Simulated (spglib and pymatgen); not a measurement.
This cell was written in a non-standard basis with a shifted origin.

```yaml
crystal:
  lattice:
    - [3.96165, -0.59680, -13.66346]
    - [-11.46470, 0.55225, 11.27916]
    - [-7.86442, 5.45008, -0.14189]
  atoms:
    - { symbol: Cs, position: [0.03003, 0.44235, 0.99913] }
    - { symbol: Cs, position: [0.62177, 0.53409, 0.46929] }
    - { symbol: Cs, position: [0.03003, 0.59849, 0.34299] }
    - { symbol: Cs, position: [0.62177, 0.69023, 0.81315] }
    - { symbol: Ni, position: [0.32590, 0.06629, 0.40614] }
    - { symbol: Ni, position: [0.32590, 0.56629, 0.40614] }
    - { symbol: P, position: [0.99248, 0.77088, 0.82026] }
    - { symbol: P, position: [0.99248, 0.19486, 0.89628] }
    - { symbol: P, position: [0.65932, 0.93772, 0.91600] }
    - { symbol: P, position: [0.65932, 0.36170, 0.99202] }
    - { symbol: S, position: [0.79755, 0.96466, 0.23765] }
    - { symbol: S, position: [0.79755, 0.61122, 0.09109] }
    - { symbol: S, position: [0.52976, 0.11573, 0.31852] }
    - { symbol: S, position: [0.85425, 0.52136, 0.72119] }
    - { symbol: S, position: [0.12204, 0.01685, 0.49376] }
    - { symbol: S, position: [0.35051, 0.15809, 0.08252] }
    - { symbol: S, position: [0.85425, 0.16792, 0.57463] }
    - { symbol: S, position: [0.12204, 0.20801, 0.80260] }
    - { symbol: S, position: [0.52976, 0.92457, 0.00968] }
    - { symbol: S, position: [0.30129, 0.60887, 0.59538] }
    - { symbol: S, position: [0.30129, 0.97449, 0.72976] }
    - { symbol: S, position: [0.35051, 0.52371, 0.21690] }
```

Problem. Find the space group, the conventional cell and the occupied Wyckoff positions.

Solution. Monoclinic, point group 2/m, Pearson symbol mP22; the primitive cell holds 22 atoms. Sites, in one of the equivalent choices of origin:

Space group P2₁/c (No. 14); a = 5.9456 Å, b = 12.9380 Å, c = 9.5694 Å, α = γ = 90.00°, β = 124.80°

```
atom  site  symmetry       x       y       z
----  ----  --------  ------  ------  ------
Cs      4e         1  0.2959  0.3281  0.0310
Ni      2a        -1  0.0000  0.0000  0.0000
P       4e         1  0.6666  0.0380  0.1187
S       4e         1  0.4717  0.0733  0.2299
S       4e         1  0.0246  0.4328  0.2682
S       4e         1  0.7961  0.1544  0.0382
```

Coordinates from mp-553980 of the Materials Project (computed, not measured). Worked out with spglib and pymatgen to 0.01 Å.
